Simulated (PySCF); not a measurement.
Gas-phase reaction: SnCl2 + 4 HCl ⇌ SnH4 + 3 Cl2

Computed with PySCF and rigid-rotor harmonic-oscillator thermochemistry at 1 bar. † marks an energy on the PBE0/def2-TZVP geometry and frequencies; other levels use their own. MP2 freezes the core. All species are closed-shell singlets. Sn: scalar-relativistic def2 core potential, no spin-orbit coupling. MP2 isn't extrapolated to the basis-set limit; its ΔH°(298 K) is 801.5 kJ in def2-SVP and 781.0 kJ in def2-TZVPP. The harmonic model lacks anharmonicity and excited electronic states, which grow with temperature; levels with a mode under 35 cm⁻¹ are left out. Soft modes under 120 cm⁻¹ make the harmonic entropy rough for SnCl2.

```json
[
 {"level": "HF/def2-TZVP†", "ΔE electronic, kJ": "778", "ΔH°(298 K), kJ": "771", "ΔS°(298 K), J/K": "-156", "ΔG°(1400 K), kJ": "989"},
 {"level": "MP2/def2-SVP†", "ΔE electronic, kJ": "809", "ΔH°(298 K), kJ": "802", "ΔS°(298 K), J/K": "-156", "ΔG°(1400 K), kJ": "1020"},
 {"level": "PBE/def2-SVP", "ΔE electronic, kJ": "732", "ΔH°(298 K), kJ": "723", "ΔS°(298 K), J/K": "-153", "ΔG°(1400 K), kJ": "935"},
 {"level": "PBE/def2-TZVP†", "ΔE electronic, kJ": "702", "ΔH°(298 K), kJ": "694", "ΔS°(298 K), J/K": "-156", "ΔG°(1400 K), kJ": "912"},
 {"level": "PBE0/def2-SVP†", "ΔE electronic, kJ": "765", "ΔH°(298 K), kJ": "758", "ΔS°(298 K), J/K": "-156", "ΔG°(1400 K), kJ": "976"},
 {"level": "r2SCAN/def2-TZVP†", "ΔE electronic, kJ": "736", "ΔH°(298 K), kJ": "729", "ΔS°(298 K), J/K": "-156", "ΔG°(1400 K), kJ": "947"},
 {"level": "ωB97X-V/def2-TZVP†", "ΔE electronic, kJ": "716", "ΔH°(298 K), kJ": "708", "ΔS°(298 K), J/K": "-156", "ΔG°(1400 K), kJ": "926"}
]
```
ΔH° is lowest at PBE/def2-TZVP† and highest at MP2/def2-SVP†. No reference value is set beside these.
